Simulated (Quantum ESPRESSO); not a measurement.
Field gradients of NaTl3F6 from PBE PAW (JTH datasets; density from pw.x of a modified build of Quantum ESPRESSO, gradients reconstructed from it by a script). The input of pw.x:

```
&CONTROL
  calculation = 'scf'
  prefix = 'x'
  pseudo_dir = './pseudo'
  outdir = './out'
  tprnfor = .true.
/
&SYSTEM
  ibrav = 0
  nat = 10
  ntyp = 3
  ecutwfc = 60
  ecutrho = 240
  occupations = 'fixed'
  nbnd = 49
/
&ELECTRONS
  conv_thr = 1e-11
/
ATOMIC_SPECIES
Na 22.990 Na.GGA_PBE-JTH.UPF
Tl 204.380 Tl.GGA_PBE-JTH.UPF
F 18.998 F.GGA_PBE-JTH.UPF
CELL_PARAMETERS angstrom
    0.000000000000     4.374700000000     4.374700000000
    4.374700000000     0.000000000000     4.374700000000
    4.374700000000     4.374700000000     0.000000000000
ATOMIC_POSITIONS crystal
Na     0.000000000000     0.000000000000     0.000000000000
Tl     0.250000000000     0.250000000000     0.250000000000
Tl     0.750000000000     0.750000000000     0.750000000000
Tl     0.500000000000     0.500000000000     0.500000000000
F      0.747310000000     0.252690000000     0.252690000000
F      0.252690000000     0.747310000000     0.747310000000
F      0.252690000000     0.747310000000     0.252690000000
F      0.747310000000     0.252690000000     0.747310000000
F      0.252690000000     0.252690000000     0.747310000000
F      0.747310000000     0.747310000000     0.252690000000
K_POINTS automatic
5 5 5 0 0 0
```
The cell comes from the Materials Project (a computed structure). It is NaTl3F6 in Fm-3m; whether this form has been observed was not checked. Stability against distortions was not tested.

Vzz is the sum of three terms, each taken along its main axis: the smooth valence density, the ions (nucleus and frozen core) with the augmentation charges of all other spheres, and the all-electron minus smooth density in the atom's own sphere. The split hangs on the datasets.  Cores are frozen. Against all-electron runs on small test molecules, this scheme's |Vzz| missed by −6 to +4 % (−29 % in KF) on F.

```
site                         smooth valence density  ions and other spheres  own sphere  Vzz (a.u.)
---------------------------  ----------------------  ----------------------  ----------  ----------
F (atoms 5, 6, 7, 8, 9, 10)                  -0.136                   0.293           …           …
```

### Question
Complete the blanks.

### Answer

- F (atoms 5, 6, 7, 8, 9, 10), own sphere: 0.725
- F (atoms 5, 6, 7, 8, 9, 10), Vzz (a.u.): 0.882
